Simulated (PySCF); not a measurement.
Al4Li, SMILES [Al]12[Al]3[Al]4[Al]1[Li-]234 (connectivity only; charge and spin as stated), charge -1, multiplicity 1. Atoms are numbered in the order given.

```xyz
5

Al     1.2665    -1.2665    -0.1228
Al     1.2665     1.2665    -0.1228
Al    -1.2665     1.2665    -0.1228
Al    -1.2665    -1.2665    -0.1228
Li     0.0000     0.0000     2.1287
```
Charge -1, spin multiplicity 1.

Geometry optimised at ωB97X-D3(BJ)/def2-SVPD. The geometry has at least one imaginary mode, so it is a saddle point at that level.

Computed with PySCF with PBE0/def2-TZVPD.

```
Quantity                                                              Value
------------------------------------------------  -------------------------
total energy                                             -976.82955 hartree
point group                                                             C4v
highest occupied level                                             -0.82 eV
lowest empty level                                                  1.48 eV
orbital gap                                                         2.31 eV
dipole moment about the centre of nuclear charge                     2.46 D
mean static polarisability                           342.5 bohr³ (50.76 Å³)
polarisability, principal values                  278.9, 374.4, 374.4 bohr³
```
